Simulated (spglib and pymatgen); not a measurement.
An unreduced description of a crystal follows.

```cif
data_Cl6Cs2LiSb
_chemical_formula_sum 'Cl6 Cs2 Li1 Sb1'
_space_group_name_H-M_alt 'P 1'
_space_group_IT_number 1
_cell_length_a 7.54090
_cell_length_b 13.06121
_cell_length_c 7.54090
_cell_angle_alpha 30.000
_cell_angle_beta 60.000
_cell_angle_gamma 73.221
loop_
_space_group_symop_operation_xyz
  'x, y, z'
loop_
_atom_site_label
_atom_site_type_symbol
_atom_site_fract_x
_atom_site_fract_y
_atom_site_fract_z
_atom_site_occupancy
Cl1 Cl 0.24137 0.32982 0.63468 1
Cl2 Cl 0.74299 0.32982 0.13306 1
Cl3 Cl 0.24137 0.82820 0.63792 1
Cl4 Cl 0.74299 0.32982 0.63468 1
Cl5 Cl 0.74299 0.82820 0.13630 1
Cl6 Cl 0.24137 0.82820 0.13630 1
Cs1 Cs 0.74218 0.82901 0.63549 1
Cs2 Cs 0.24218 0.32901 0.13549 1
Li1 Li 0.99218 0.57901 0.38549 1
Sb1 Sb 0.49218 0.07901 0.88549 1
```

**Question.** What is the symmetry of this crystal? Give space group, standard cell and sites.

**Answer.** Cubic, point group m-3m, Pearson symbol cF40; the primitive cell holds 10 atoms. Sites, in one of the equivalent choices of origin:

Space group Fm-3m (No. 225); a = b = c = 10.664 Å, α = β = γ = 90.00°

```csv
atom,site,symmetry,x,y,z
Cs,8c,-43m,0.2500,0.2500,0.2500
Li,4b,m-3m,0.5000,0.5000,0.5000
Sb,4a,m-3m,0.0000,0.0000,0.0000
Cl,24e,4m.m,0.0000,0.0000,0.2508
```

The structure is the DFT-relaxed one (GGA, GGA+U or r2SCAN) of Materials Project entry mp-1111439. (spglib and pymatgen; tolerance 0.01 Å.)
